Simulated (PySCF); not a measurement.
Computed shifts of a molecule C2H5FO2Si, PySCF with PBE/pcSseg-1, GIAO, gas phase, equivalent atoms averaged, in ppm (number of nuclei): ¹³C: 148.5 (1), 136.8 (1). ²⁹Si: -45.1 (1). ¹⁹F: -158.1 (1). ¹H: 6.63 (2), 6.41 (1), 2.50 (1), 1.84 (1). References: ¹³C against TMS (σ = 182.0 ppm); ²⁹Si against TMS (σ = 335.4 ppm); ¹⁷O against H2O (σ = 334.3 ppm); ¹⁹F against CFCl3 (σ = 133.6 ppm); ¹H against TMS (σ = 31.49 ppm), references at their B3LYP-D3(BJ)/def2-TZVP geometries, non-relativistic. The structure is a stationary point at B3LYP-D3(BJ)/def2-SVP. Other conformers were not sampled.

Which structure fits?
A) C=C[Si](O)(O)F
B) F[SiH2]C1OCO1
C) O=C[C@@H](F)[SiH2]O
D) O=C(O)C[SiH2]F

A, C=C[Si](O)(O)F
